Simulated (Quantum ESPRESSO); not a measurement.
Worked example: self-consistent single point of a (100) slab of MgSe (cut from a parent of space group no. 225; 4 atoms in the cell) in Quantum ESPRESSO.

Method: PBE, GBRV 1.5 ultrasoft (PBE) pseudopotentials (plane waves; Quantum ESPRESSO).

```xyz
4
Lattice="3.8801 0.0000 0.0000 -3.8801 3.8801 0.0000 0.0000 0.0000 16.7436" Properties=species:S:1:pos:R:3 pbc="T T T"
Mg     0.0000     0.0000     9.7436
Mg    -1.9401     1.9401     7.0000
Se     0.0000     0.0000     7.0000
Se    -1.9401     1.9401     9.7436
```

Reference input (self-consistent single point, DFT, PBE, plane waves, GBRV 1.5 ultrasoft (PBE) pseudopotentials): ecutwfc = 40 Ry; ecutrho = 200 Ry; occupations = smearing; smearing = fd; degauss = 0.00147 Ry; mixing_mode = local-TF; potentials = {Mg: mg_pbe_v1.4.uspp.F.UPF, Se: se_pbe_v1.uspp.F.UPF}; K_POINTS = automatic 4 4 1 0 0 0; conv_thr = 1e-09 Ry; mixing_beta = 0.4. This run's input differs from it in these lines:

```diff
@@ -32,3 +32,3 @@
 K_POINTS automatic
-4 4 1  0 0 0
+14 14 1  0 0 0
 CELL_PARAMETERS angstrom
```

Output, abridged:

```
     Self-consistent Calculation

     iteration #  1     ecut=    40.00 Ry     beta= 0.40

     negative rho (up, down):  9.280E-05 0.000E+00

     total energy              =    -338.25443434 Ry
     estimated scf accuracy    <       0.38507819 Ry

     iteration #  2     ecut=    40.00 Ry     beta= 0.40

     negative rho (up, down):  2.012E-07 0.000E+00

     total energy              =    -338.13278607 Ry
     estimated scf accuracy    <       0.21805886 Ry

     iteration #  3     ecut=    40.00 Ry     beta= 0.40

     negative rho (up, down):  4.342E-08 0.000E+00

     total energy              =    -338.16299134 Ry
     estimated scf accuracy    <       0.01526730 Ry

   [... 8 blocks of this kind left out ...]

     iteration # 12     ecut=    40.00 Ry     beta= 0.40

     negative rho (up, down):  2.342E-04 0.000E+00

     total energy              =    -338.16314925 Ry
     estimated scf accuracy    <          3.1E-09 Ry

     iteration # 13     ecut=    40.00 Ry     beta= 0.40

     negative rho (up, down):  2.336E-04 0.000E+00
     End of self-consistent calculation

     the Fermi energy is    -0.1201 ev

!    total energy              =    -338.16314924 Ry
     estimated scf accuracy    <          7.8E-10 Ry
     smearing contrib. (-TS)   =       0.00000000 Ry
     internal energy E=F+TS    =    -338.16314924 Ry

     convergence has been achieved in  13 iterations

     negative rho (up, down):  2.336E-04 0.000E+00

     Forces acting on atoms (cartesian axes, Ry/au):

     atom    1 type  1   force =     0.00000000    0.00000000   -0.02465760
     atom    2 type  1   force =     0.00000000    0.00000000    0.02465760
     atom    3 type  2   force =     0.00000000    0.00000000   -0.01926745
     atom    4 type  2   force =     0.00000000    0.00000000    0.01926745

     Total force =     0.044255     Total SCF correction =     0.000185

     negative rho (up, down):  2.336E-04 0.000E+00
          total   stress  (Ry/bohr**3)                   (kbar)     P=       -9.59
  -0.00008939   0.00000000   0.00000000          -13.15        0.00        0.00
   0.00000000  -0.00008939   0.00000000            0.00      -13.15        0.00
   0.00000000   0.00000000  -0.00001669            0.00        0.00       -2.46

   JOB DONE.
```

The run converged in 13 iterations. Against the reference run the free energy falls by 14.6 meV/atom, the largest force moves little (0.644 to 0.634 eV/Å) and the gap on the mesh hardly changes (2.065 to 2.068 eV).

The starting cell has typed, rounded lattice constants, without a prior relaxation at this level. The slab is cut from that crystal, and its faces are unrelaxed. Its lattice was rescaled by up to half a per cent. Spin polarisation is off, though cut faces can carry moments; a gap of a slab can lie between surface states.

Cost on one core of a shared machine: roughly 3 min.
